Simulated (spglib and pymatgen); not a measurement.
```
CELL_PARAMETERS angstrom
      7.57264     0.00000     0.00000
     -3.78632     6.55810     0.00000
      0.00000     0.00000     3.94764
ATOMIC_POSITIONS crystal
  Lu 0.40422 0.00000 0.50000
  Lu 0.59578 0.59578 0.50000
  Lu 0.00000 0.40422 0.50000
  In 0.73823 0.00000 0.00000
  In 0.26177 0.26177 0.00000
  In 0.00000 0.73823 0.00000
  Au 0.33333 0.66667 0.00000
  Au 0.66667 0.33333 0.00000
  Au 0.00000 0.00000 0.50000
```

Task: Convert this structure to an XYZ file.

Result: 
```xyz
9
Lattice="7.5726 0.0000 0.0000 -3.7863 6.5581 0.0000 0.0000 0.0000 3.9476" Properties=species:S:1:pos:R:3 pbc="T T T"
Lu     3.0610     0.0000     1.9738
Lu     2.2558     3.9072     1.9738
Lu    -1.5305     2.6509     1.9738
In     5.5904     0.0000     0.0000
In     0.9911     1.7167     0.0000
In    -2.7952     4.8414     0.0000
Au     0.0000     4.3721     0.0000
Au     3.7863     2.1860     0.0000
Au     0.0000     0.0000     1.9738
```

Coordinates from mp-1091370 of the Materials Project (computed, not measured). By spglib and pymatgen, symprec 0.01 Å.
